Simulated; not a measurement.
# Band edges and screening of group 15 honeycomb layers

How do lattice constant, gap, band edges against the vacuum and out-of-plane screening change with the elements?

Set-up. Plane waves with PAW datasets (the program's set soft_2), PBE with D3(BJ) or D4 dispersion as listed, spin-polarised where a moment is listed. Cell and atoms are relaxed, then single points with 18 Å of vacuum and a dipole correction give the bands along the symmetry path and the vacuum levels; the slope of the dipole p over the fields up to 0.1 V/Å along the normal (atoms held, so electronic screening alone; stronger fields, where run, are left out of the fit) is quoted as p/(ε₀AE), the thickness of a perfect conductor with the same dipole.

The runs side by side:

```tsv
layer	upper / lower face	dispersion	moment (μB a cell)	a (Å)	gap (eV)	ionisation energy (eV)	affinity (eV)	work function (eV)	vacuum step (eV)	outer atoms apart (Å)	equivalent conductor (Å)
honeycomb PN	P / N	D3	-	2.72	1.84	6.67	4.83	-	−0.73	0.87	2.96
honeycomb AsN	As / N	D3	-	2.95	2.02	5.74	3.71	-	−1.87	0.95	3.13
blue phosphorene	P / P	D4	-	3.25	1.98	6.19	4.21	-	0.00	1.25	3.76
honeycomb PAs	P / As	D3	-	3.42	1.77	5.95	4.18	-	+0.50	1.32	3.88
arsenene	As / As	D3	-	3.57	1.53	5.26	3.73	-	0.00	1.40	4.02
honeycomb AsSb	As / Sb	D3	-	3.82	1.40	5.21	3.81	-	+0.35	1.52	4.28
antimonene	Sb / Sb	D3	-	4.07	1.16	4.69	3.53	-	0.00	1.65	4.55
honeycomb SbBi	Sb / Bi	D3	-	4.18	0.98	4.63	3.65	-	+0.56	1.70	4.68
bismuthene	Bi / Bi	D3	-	4.28	0.59	4.02	3.43	-	0.00	1.75	4.79
```

What this shows: The rows are sorted by lattice constant, from 2.72 Å (honeycomb PN) to 4.28 Å (bismuthene). All of the 9 layers have a gap over 0.05 eV, from 0.59 eV (bismuthene) to 2.02 eV (honeycomb AsN). The equivalent conductor thickness less the distance between the outer atoms runs from +2.1 to +3.0 Å. Among these the gap falls closely with the lattice constant (correlation −0.91). Ionisation energies on the upper face run from 4.02 eV (bismuthene) to 6.67 eV (honeycomb PN). Layers without a mirror or inversion between their faces carry a dipole and a step between the vacuum levels, largest in honeycomb AsN, 1.87 eV.

Caveats: PBE gaps usually lie under quasiparticle gaps, and spin-orbit coupling and excitons are left out. The layers are built from prototypes, and no phonons were run to test their stability; OH-capped layers and open-shell layers run without spin are not listed. In the rows with elements from Sb on, spin-orbit coupling can change gaps by tenths of an eV and, with Bi, reorder the bands. Edges and work functions are for the upper face; the vacuum step is the upper vacuum level less the lower. D3 and D4 rows are mixed, which blurs small differences in the lattice constant. The table is a selection: not every member that was run is listed.

Measured cost of this study's runs, whether or not they are used above (2 atoms, cutoff 420 eV), on shared hosts:

| run | level | formula | k-mesh | hardware | runs | wall time |
| --- | --- | --- | --- | --- | --- | --- |
| cell relaxation | PBE-D3(BJ) | PN; SbAs | 12×12×1 | 2 threads of Arm Neoverse V2 | 2 | 11 to 39 s each |
| SCF, bands and DOS | PBE-D3(BJ) | PN; SbAs | 12×12×1 to 18×18×1 | 2 threads of Arm Neoverse V2 | 2 | 5.5 to 8.3 s each |
| SCF and bands | PBE-D3(BJ) | PN; SbAs | 12×12×1 to 18×18×1 | 2 threads of Arm Neoverse V2 | 4 | 5.8 to 8 s each |
| cell relaxation | PBE-D3(BJ) | AsN | 12×12×1 | 2 threads of AMD EPYC 9R45 (Zen 5) | 1 | 7 s |
| SCF, bands and DOS | PBE-D3(BJ) | AsN | 18×18×1 | 2 threads of AMD EPYC 9R45 (Zen 5) | 1 | 2.4 s |
| SCF and bands | PBE-D3(BJ) | AsN | 18×18×1 | 2 threads of AMD EPYC 9R45 (Zen 5) | 2 | 2.7 to 2.9 s each |
| cell relaxation | PBE-D4 | P | 12×12×1 | 2 threads of AMD EPYC 7R43 (Zen 3) | 1 | 17 s |
| SCF, bands and DOS | PBE-D4 | P | 18×18×1 | 2 threads of AMD EPYC 7R43 (Zen 3) | 2 | 26 to 46 s each |
| SCF and bands | PBE-D4 | P | 18×18×1 | 2 threads of AMD EPYC 7R43 (Zen 3) | 4 | 9.7 to 13 s each |
| cell relaxation | PBE-D3(BJ) | AsP | 12×12×1 | 2 threads of Arm Neoverse V1 | 1 | 22 s |
| SCF, bands and DOS | PBE-D3(BJ) | AsP | 18×18×1 | 2 threads of Arm Neoverse V1 | 1 | 8.5 s |
| SCF and bands | PBE-D3(BJ) | AsP | 18×18×1 | 2 threads of Arm Neoverse V1 | 2 | 9 s each |
| cell relaxation | PBE-D3(BJ) | As | 12×12×1 | 2 threads of Intel Xeon 6975P-C (Granite Rapids) | 1 | 12 s |
| SCF, bands and DOS | PBE-D3(BJ) | As | 18×18×1 | 2 threads of Intel Xeon 6975P-C (Granite Rapids) | 1 | 6.2 s |
| SCF and bands | PBE-D3(BJ) | As | 18×18×1 | 2 threads of Intel Xeon 6975P-C (Granite Rapids) | 2 | 6.1 to 6.3 s each |
| cell relaxation | PBE-D3(BJ) | Sb | 12×12×1 | 2 threads of Intel Xeon at 2.70GHz | 1 | 48 s |
| SCF, bands and DOS | PBE-D3(BJ) | Sb | 12×12×1 | 2 threads of Intel Xeon at 2.70GHz | 1 | 15 s |
| SCF and bands | PBE-D3(BJ) | Sb | 12×12×1 | 2 threads of Intel Xeon at 2.70GHz | 2 | 13 to 14 s each |
| cell relaxation | PBE-D3(BJ) | BiSb | 12×12×1 | 2 threads of Arm Neoverse N1 | 1 | 2 min |
| SCF, bands and DOS | PBE-D3(BJ) | BiSb | 12×12×1 | 2 threads of Arm Neoverse N1 | 2 | 45 to 51 s each |
| SCF and bands | PBE-D3(BJ) | BiSb | 12×12×1 | 2 threads of Arm Neoverse N1 | 4 | 30 to 39 s each |
| SCF and bands | PBE, spin-orbit | BiSb | 12×12×1 | 2 threads of Arm Neoverse N1 | 2 | 2.2 to 2.6 min each |
| cell relaxation | PBE-D3(BJ) | Bi | 12×12×1 | 2 threads of AMD EPYC 7R43 (Zen 3) | 1 | 35 s |
| SCF, bands and DOS | PBE-D3(BJ) | Bi | 12×12×1 | 2 threads of AMD EPYC 7R43 (Zen 3) | 2 | 27 to 29 s each |
| SCF and bands | PBE-D3(BJ) | Bi | 12×12×1 | 2 threads of AMD EPYC 7R43 (Zen 3) | 4 | 16 to 18 s each |
| relaxation of atoms | PBE-D3(BJ) | Bi | 12×12×1 | 2 threads of AMD EPYC 7R43 (Zen 3) | 2 | 10 to 11 s each |
| SCF and bands | PBE, spin-orbit | Bi | 12×12×1 | 2 threads of AMD EPYC 7R43 (Zen 3) | 2 | 75 s to 1.7 min each |

[Logs are printed without paths, hosts, clocks, repeated set-up lines and the standing remarks that a program may print on its own settings, such as how far it seeks lower states.]
